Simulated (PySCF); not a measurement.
Gas-phase reaction: NO + C = N + CO

Energies from PySCF, thermal terms from the rigid-rotor harmonic-oscillator model, ideal gas at 1 bar. 'Table' is the NASA 1993 thermochemical table (part measured, part estimated). † marks an energy on the PBE0/def2-TZVP geometry and frequencies; other levels use their own. MP2 freezes the core. 6-31G* has spherical d functions here. Open shells (unrestricted): NO (multiplicity 2, electronic degeneracy 4), C (multiplicity 3, electronic degeneracy 9), N (multiplicity 4); the rest are closed-shell singlets. Spin-orbit splitting is ignored; it lowers the true energy and changes the entropy of NO, C. B3LYP is the form with VWN-RPA correlation. MP2 isn't extrapolated to the basis-set limit; its ΔH°(298 K) is -486.8 kJ in def2-SVP and -471.1 kJ in def2-TZVPP. The harmonic model lacks anharmonicity and excited electronic states, which grow with temperature; levels with a mode under 35 cm⁻¹ are left out.

| level | ΔH°(298 K), kJ | minus table | ΔG°(600 K), kJ |
|---|---|---|---|
| table | -445.8 | - | -435.0 |
| B3LYP/6-31G* | -418.6 | 27.2 | -407.6 |
| BLYP/def2-TZVP† | -399.4 | 46.4 | -388.5 |
| HF/def2-TZVP† | -503.3 | -57.5 | -492.4 |
| M06-2X/def2-TZVP† | -449.2 | -3.4 | -438.3 |
| MP2/def2-SVP† | -486.8 | -41.0 | -475.9 |
| PBE0/def2-QZVP† | -426.6 | 19.2 | -415.6 |
| ωB97M-V/def2-TZVP† | -441.6 | 4.2 | -430.7 |
| ωB97X-V/def2-TZVP† | -419.5 | 26.3 | -408.6 |
